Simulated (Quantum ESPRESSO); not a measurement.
Quantum ESPRESSO is run on Ga (P1, 4 atoms in the cell), and the run fails. The aim is a self-consistent single point with DFT, PBE, plane waves, PseudoDojo standard norm-conserving (PBE) pseudopotentials.

Cell that was meant: a = 4.3981 Å, b = 4.3981 Å, c = 4.5555 Å, α = 90.00°, β = 90.00°, γ = 119.49°.

Part of the input:

```fortran
  occupations = 'smearing'
  smearing = 'mp'
  degauss = 0.0036749
  nbnd = 24
/
&electrons
  conv_thr = 1e-10
```

Output, abridged:

```
 %%%%%%%%%%%%%%%%%%%%%%%%%%%%%%%%%%%%%%%%%%%%%%%%%%%%%%%%%%%%%%%%%%%%%%%%%%%%%%
     Error in routine setup (1):
     too few bands
 %%%%%%%%%%%%%%%%%%%%%%%%%%%%%%%%%%%%%%%%%%%%%%%%%%%%%%%%%%%%%%%%%%%%%%%%%%%%%%

     stopping ...
```

### Question
Read the log: what does the program object to, and what is the fix?

### Answer
The fault is too few bands; here the program stops on it instead of giving results. To fix it, raise the band count or leave it to the default. The program stopped before any SCF iteration.

The sound input it was made from differs as follows (other fixes are possible):
```diff
-  nbnd = 24
```

With that input, the run converged in 10 iterations: free energy E − TS -8323.7490 eV; Fermi level (on the code's own zero) 10.59 eV; pressure 3.16 GPa; largest force (vector length) 0.342 eV/Å (DFT, PBE, plane waves, PseudoDojo standard norm-conserving (PBE) pseudopotentials).

On the sound input: the starting cell comes from a database of computed structures (which also holds hypothetical and non-ambient phases and stackings), without a prior relaxation at this level. Its atoms were displaced at random from the sites of space group no. 64. With a pressure of about 3 GPa the cell is away from its equilibrium volume at this level. Without a gap this mesh is coarse (it stands for a supercell whose shortest vector is 18 Å).
